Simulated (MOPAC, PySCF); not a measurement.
C3H8O, SMILES `CC(C)O` (C–C–O–H torsion 178°), neutral singlet in the gas phase. 

Cartesian coordinates (Å):
SMILES: CC(C)O
```xyz
12

C      1.2662    -0.3664    -0.4357
C      0.1183     0.3864     0.2100
C     -1.1157    -0.4843     0.4033
O     -0.1661     1.5008    -0.6437
H      1.5738    -1.2069     0.1884
H      0.9627    -0.7494    -1.4120
H      2.1219     0.2939    -0.5772
H      0.4469     0.7602     1.1898
H     -0.8968    -1.3311     1.0573
H     -1.9301     0.0848     0.8594
H     -1.4618    -0.8677    -0.5586
H     -0.9192     1.9798    -0.2813
```
Charge 0, spin multiplicity 1.

All levels are single points at this geometry (B3LYP-D3(BJ)/def2-TZVP); Pople sets use spherical d functions. Orbital energies aren't observables, and empty levels follow the basis.

```csv
level,HOMO (eV),LUMO (eV),gap (eV),dipole (D),"vertical IE, Delta-SCF (eV)"
M06-2X/def2-TZVP in PySCF,-9.42,1.57,10.99,1.68,–
B3LYP/3-21G in PySCF,-6.58,2.64,9.23,1.63,–
B3LYP/6-311+G** in PySCF,-7.59,-0.07,7.53,1.77,–
B3LYP/6-31G* in PySCF,-7.07,2.03,9.09,1.55,10.00
PBE/6-31G* in PySCF,-5.57,1.40,6.97,1.48,9.63
HF/6-31G* in PySCF,-11.73,5.88,17.61,1.78,9.23
AM1 in MOPAC,-10.94,3.44,14.39,1.61,–
PM3 in MOPAC,-11.07,3.24,14.30,1.52,–
PM6 in MOPAC,-10.42,2.94,13.37,2.03,–
```
